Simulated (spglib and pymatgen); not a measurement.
Space group Pm-3m (No. 221); a = b = c = 4.159 Å, α = β = γ = 90.00°

| atom | site | symmetry | x | y | z |
|---|---|---|---|---|---|
| Cd | 1a | m-3m | 0.0000 | 0.0000 | 0.0000 |
| Ag | 3c | 4/mm.m | 0.0000 | 0.5000 | 0.5000 |

Question: Compute the powder pattern for Mo Kα radiation (λ = 0.71073 Å).

Answer: Simulated powder pattern, Mo Kα, λ = 0.71073 Å (kinematic, ideal powder, no thermal factors, no anomalous dispersion; the 30 strongest lines at most, above 1 %, up to 2θ = 45°):

| 2θ (°) | d (Å) | I/Imax (%) | hkl |
|---|---|---|---|
| 17.02 | 2.401 | 100 | (111) |
| 19.68 | 2.080 | 50 | (200) |
| 27.97 | 1.471 | 35 | (220) |
| 32.92 | 1.254 | 41 | (311) |
| 34.43 | 1.201 | 12 | (222) |
| 39.97 | 1.040 | 5.3 | (400) |
| 43.73 | 0.954 | 16 | (331) |
| 44.93 | 0.930 | 14 | (420) |

Structure: Materials Project mp-1183627, relaxed with DFT. (spglib and pymatgen; tolerance 0.01 Å.)
